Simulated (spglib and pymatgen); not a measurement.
In5AgTe8 in C2

Space group C2 (No. 5); a = 8.961 Å, b = 12.576 Å, c = 8.965 Å, α = 90.00°, β = 90.24°, γ = 90.00°

| atom | site | symmetry | x | y | z |
|---|---|---|---|---|---|
| In | 2a | 2 | 0.0000 | 0.4888 | 0.0000 |
| In | 2b | 2 | 0.5000 | 0.5112 | 0.5000 |
| In | 2b | 2 | 0.5000 | 0.9986 | 0.5000 |
| In | 4c | 1 | 0.2368 | 0.2495 | 0.2459 |
| Ag | 2a | 2 | 0.0000 | 0.0017 | 0.0000 |
| Te | 4c | 1 | 0.2443 | 0.8646 | 0.0193 |
| Te | 4c | 1 | 0.2544 | 0.3656 | 0.5217 |
| Te | 4c | 1 | 0.0284 | 0.1354 | 0.7538 |
| Te | 4c | 1 | 0.0156 | 0.6348 | 0.2481 |

Do the factor-group analysis of the Γ-point phonons.

Point group 2, 14 atoms in the primitive cell, 42 modes. Γ = 19A + 23B. Acoustic: A + 2B. IR active: 18A + 21B. Raman active: 18A + 21B. Silent: none. (Labels as in phonopy's character tables, standard setting.)

Coordinates from mp-1224268 of the Materials Project (computed, not measured). Worked out with spglib and pymatgen to 0.01 Å.
